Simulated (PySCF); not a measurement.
H$_{4}$BeOSeSi (SMILES [SiH3][O][Be][SeH]), singlet, at a GFN2-xTB geometry (such geometries of metal compounds can be far from the true shape); CASSCF(4,3)/6-31G (PySCF).

PySCF was given this input:
```python
from pyscf import gto, scf, mcscf
import numpy

mol = gto.Mole()
mol.atom = '''
    Be    0.00480803   -0.07761173   -0.09772341
    Se    0.58600983    0.84887631    1.59002299
    H     1.85054059    0.30133334    1.93769932
    O    -0.47748982   -0.66091761   -1.25715600
    Si   -1.03450746   -1.35694471   -2.62265668
    H    -2.44872523   -1.62108755   -2.37381907
    H    -0.23752686   -2.57075116   -2.77932638
    H    -0.80483155   -0.37627552   -3.68000066
'''
mol.basis = '6-31g'
mol.verbose = 4
mol.build()

mf = scf.RHF(mol)
mf.kernel()
mc = mcscf.CASSCF(mf, 3, 4)
mc.fix_spin_(ss=0.0)
mc = mc.newton()
mc.kernel()
occ = numpy.linalg.eigvalsh(mc.fcisolver.make_rdm1(mc.ci, mc.ncas, mc.nelecas))[::-1]
ss = mc.fcisolver.spin_square(mc.ci, mc.ncas, mc.nelecas)[0]
print('natural occupations', occ.round(4), ' <S^2>', round(ss, 4))
```

Output, abridged:

```
PySCF version 2.14.0

[INPUT] verbose = 4
[INPUT] num. atoms = 8
[INPUT] num. electrons = 64
[INPUT] charge = 0
[INPUT] spin (= nelec alpha-beta = 2S) = 0
[INPUT] symmetry False subgroup None
[INPUT] Mole.unit = angstrom
[INPUT] Symbol           X                Y                Z      unit          X                Y                Z       unit  Magmom
[...]
nuclear repulsion = 235.192613048252
number of shells = 36
number of NR pGTOs = 196
number of NR cGTOs = 66
basis = 6-31g
ecp = {}

******** <class 'pyscf.scf.hf.RHF'> ********
method = RHF
initial guess = minao
damping factor = 0
level_shift factor = 0
DIIS = <class 'pyscf.scf.diis.CDIIS'>
diis_start_cycle = 1
diis_space = 8
diis_damp = 0
SCF conv_tol = 1e-09
SCF conv_tol_grad = None
SCF max_cycles = 50
direct_scf = True
direct_scf_tol = 1e-13
Set gradient conv threshold to 3.16228e-05
Initial guess from minao.
init E= -2779.65883206877
[...]
cycle= 1 E= -2780.17869530499  delta_E= -0.52  |g|= 0.626  |ddm|=  2.7
[...]
cycle= 2 E= -2780.245015374  delta_E= -0.0663  |g|= 0.418  |ddm|= 0.875
[...]
cycle= 3 E= -2780.27777784798  delta_E= -0.0328  |g|= 0.0474  |ddm|= 0.278
[...]
cycle= 4 E= -2780.27883622656  delta_E= -0.00106  |g|= 0.0123  |ddm|= 0.104
[...]
cycle= 5 E= -2780.27889407644  delta_E= -5.78e-05  |g|= 0.00376  |ddm|= 0.0253
[...]
cycle= 6 E= -2780.27890261154  delta_E= -8.54e-06  |g|= 0.000929  |ddm|= 0.011
[...]
cycle= 7 E= -2780.278903543  delta_E= -9.31e-07  |g|= 0.000177  |ddm|= 0.00472
[...]
cycle= 8 E= -2780.27890357396  delta_E= -3.1e-08  |g|= 3.64e-05  |ddm|= 0.000903
[...]
cycle= 9 E= -2780.27890357501  delta_E= -1.06e-09  |g|= 8.11e-06  |ddm|= 0.000161
[...]
cycle= 10 E= -2780.27890357506  delta_E= -4.55e-11  |g|= 1.88e-06  |ddm|= 2.99e-05
[...]
Extra cycle  E= -2780.27890357506  delta_E= -3.64e-12  |g|= 9.02e-07  |ddm|= 3.7e-06
converged SCF energy = -2780.27890357506

******** <class 'pyscf.mcscf.newton_casscf.CASSCF'> ********
CAS (2e+2e, 3o), ncore = 30, nvir = 33
max_cycle_macro = 50
max_cycle_micro = 10
conv_tol = 1e-07
conv_tol_grad = None
orbital rotation max_stepsize = 0.03
augmented hessian ah_max_cycle = 30
augmented hessian ah_conv_tol = 1e-12
augmented hessian ah_linear dependence = 1e-14
augmented hessian ah_level shift = 1e-08
augmented hessian ah_start_tol = 500
augmented hessian ah_start_cycle = 3
augmented hessian ah_grad_trust_region = 3
kf_trust_region = 3
kf_interval = 5
natorb = False
canonicalization = True
internal_rotation = False
******** <class 'pyscf.fci.addons.SpinPenaltyFCISolver'> ********
max. cycles = 50
conv_tol = 1e-08
davidson only = True
linear dependence = 1e-12
level shift = 0.001
max iter space = 12
nroots = 1
pspace_size = 400
spin = None

WARN: SO-CASSCF (Second order CASSCF) is an experimental feature. Its performance is bad for large systems.

CASCI E = -2780.27892686903  dE = -2780.2789  S^2 = 0.0000000
Set conv_tol_grad to 0.000316228
macro 1 (7 JK  4 micro), CASSCF E = -2780.27895153266  dE = -2.466e-05  |grad|=0.00029  S^2 = 0.0000000
macro 2 (11 JK  7 micro), CASSCF E = -2780.27959120626  dE = -0.0006397  |grad|=0.0021  S^2 = 0.0000000
macro 3 (17 JK  12 micro), CASSCF E = -2780.28463245682  dE = -0.005041  |grad|=0.0225  S^2 = 0.0000000
macro 4 (11 JK  7 micro), CASSCF E = -2780.28603276164  dE = -0.0014  |grad|=0.00862  S^2 = 0.0000000
macro 5 (11 JK  7 micro), CASSCF E = -2780.28610036859  dE = -6.761e-05  |grad|=0.00618  S^2 = 0.0000000
macro 6 (11 JK  7 micro), CASSCF E = -2780.2861728545  dE = -7.249e-05  |grad|=0.00568  S^2 = 0.0000000
macro 7 (11 JK  7 micro), CASSCF E = -2780.28626858766  dE = -9.573e-05  |grad|=0.00501  S^2 = 0.0000000
macro 8 (11 JK  7 micro), CASSCF E = -2780.28637836792  dE = -0.0001098  |grad|=0.00415  S^2 = 0.0000000
macro 9 (11 JK  7 micro), CASSCF E = -2780.28648709761  dE = -0.0001087  |grad|=0.00313  S^2 = 0.0000000
macro 10 (11 JK  7 micro), CASSCF E = -2780.28657798196  dE = -9.088e-05  |grad|=0.00205  S^2 = 0.0000000
[...]
macro 15 (5 JK  1 micro), CASSCF E = -2780.2866511729  dE = 9.095e-13  |grad|=0.000329  S^2 = 0.0000000
macro 16 (5 JK  1 micro), CASSCF E = -2780.2866511729  dE = -4.547e-13  |grad|=0.000329  S^2 = 0.0000000
macro 17 (5 JK  1 micro), CASSCF E = -2780.2866511729  dE = -4.547e-13  |grad|=0.000329  S^2 = 0.0000000
macro 18 (5 JK  1 micro), CASSCF E = -2780.2866511729  dE = 9.095e-13  |grad|=0.000329  S^2 = 0.0000000
macro 19 (4 JK  1 micro), CASSCF E = -2780.2866511729  dE = 0  |grad|=0.000329  S^2 = 0.0000000
macro 20 (4 JK  1 micro), CASSCF E = -2780.2866511729  dE = -1.819e-12  |grad|=0.000329  S^2 = 0.0000000
macro 21 (5 JK  1 micro), CASSCF E = -2780.2866511729  dE = 0  |grad|=0.00033  S^2 = 0.0000000
macro 22 (5 JK  1 micro), CASSCF E = -2780.2866511729  dE = 9.095e-13  |grad|=0.00033  S^2 = 0.0000000
macro 23 (5 JK  1 micro), CASSCF E = -2780.2866511729  dE = 9.095e-13  |grad|=0.00033  S^2 = 0.0000000
macro 24 (5 JK  1 micro), CASSCF E = -2780.2866511729  dE = 4.547e-13  |grad|=0.00033  S^2 = 0.0000000
macro 25 (4 JK  1 micro), CASSCF E = -2780.2866511729  dE = -4.547e-13  |grad|=0.00033  S^2 = 0.0000000
macro 26 (4 JK  1 micro), CASSCF E = -2780.2866511729  dE = 9.095e-13  |grad|=0.00033  S^2 = 0.0000000
macro 27 (4 JK  1 micro), CASSCF E = -2780.2866511729  dE = 0  |grad|=0.00033  S^2 = 0.0000000
macro 28 (4 JK  1 micro), CASSCF E = -2780.28665117289  dE = 1.819e-12  |grad|=0.00033  S^2 = 0.0000000
macro 29 (4 JK  1 micro), CASSCF E = -2780.2866511729  dE = -4.547e-13  |grad|=0.00033  S^2 = 0.0000000
macro 30 (4 JK  1 micro), CASSCF E = -2780.2866511729  dE = -4.547e-13  |grad|=0.00033  S^2 = 0.0000000
macro 31 (4 JK  1 micro), CASSCF E = -2780.28665117289  dE = 1.819e-12  |grad|=0.00033  S^2 = 0.0000000
macro 32 (4 JK  1 micro), CASSCF E = -2780.28665117289  dE = 0  |grad|=0.00033  S^2 = 0.0000000
macro 33 (4 JK  1 micro), CASSCF E = -2780.28665117289  dE = 0  |grad|=0.00033  S^2 = 0.0000000
macro 34 (4 JK  1 micro), CASSCF E = -2780.28665117289  dE = 9.095e-13  |grad|=0.00033  S^2 = 0.0000000
macro 35 (4 JK  1 micro), CASSCF E = -2780.28665117289  dE = 4.547e-13  |grad|=0.00033  S^2 = 0.0000000
macro 36 (4 JK  1 micro), CASSCF E = -2780.28665117289  dE = -4.547e-13  |grad|=0.00033  S^2 = 0.0000000
macro 37 (4 JK  1 micro), CASSCF E = -2780.28665117289  dE = 0  |grad|=0.00033  S^2 = 0.0000000
macro 38 (4 JK  1 micro), CASSCF E = -2780.28665117289  dE = 9.095e-13  |grad|=0.00033  S^2 = 0.0000000
macro 39 (4 JK  1 micro), CASSCF E = -2780.28665117289  dE = 0  |grad|=0.00033  S^2 = 0.0000000
macro 40 (4 JK  1 micro), CASSCF E = -2780.28665117289  dE = 1.364e-12  |grad|=0.00033  S^2 = 0.0000000
macro 41 (4 JK  1 micro), CASSCF E = -2780.28665117289  dE = 4.547e-13  |grad|=0.00033  S^2 = 0.0000000
macro 42 (4 JK  1 micro), CASSCF E = -2780.28665117289  dE = 0  |grad|=0.00033  S^2 = 0.0000000
macro 43 (4 JK  1 micro), CASSCF E = -2780.28665117289  dE = 0  |grad|=0.00033  S^2 = 0.0000000
macro 44 (4 JK  1 micro), CASSCF E = -2780.28665117289  dE = 9.095e-13  |grad|=0.00033  S^2 = 0.0000000
macro 45 (4 JK  1 micro), CASSCF E = -2780.28665117289  dE = 9.095e-13  |grad|=0.00033  S^2 = 0.0000000
macro 46 (4 JK  1 micro), CASSCF E = -2780.28665117289  dE = 4.547e-13  |grad|=0.00033  S^2 = 0.0000000
macro 47 (4 JK  1 micro), CASSCF E = -2780.28665117289  dE = 4.547e-13  |grad|=0.00033  S^2 = 0.0000000
macro 48 (4 JK  1 micro), CASSCF E = -2780.28665117289  dE = 0  |grad|=0.00033  S^2 = 0.0000000
macro 49 (4 JK  1 micro), CASSCF E = -2780.28665117289  dE = 0  |grad|=0.00033  S^2 = 0.0000000
macro 50 (4 JK  1 micro), CASSCF E = -2780.28665117289  dE = 9.095e-13  |grad|=0.00033  S^2 = 0.0000000
newton CASSCF not converged, 50 macro (100 KF 193 Hx) steps
CASSCF canonicalization
Density matrix diagonal elements [1.98742485 1.99931906 0.0132561 ]
CASSCF energy = -2780.28665117289
CASCI E = -2780.28665117289  E(CI) = -4.86859186765059  S^2 = 0.0000000
natural occupations [1.9994 1.9875 0.0131]  <S^2> 0.0
```

The run did not converge; its last values are not results.
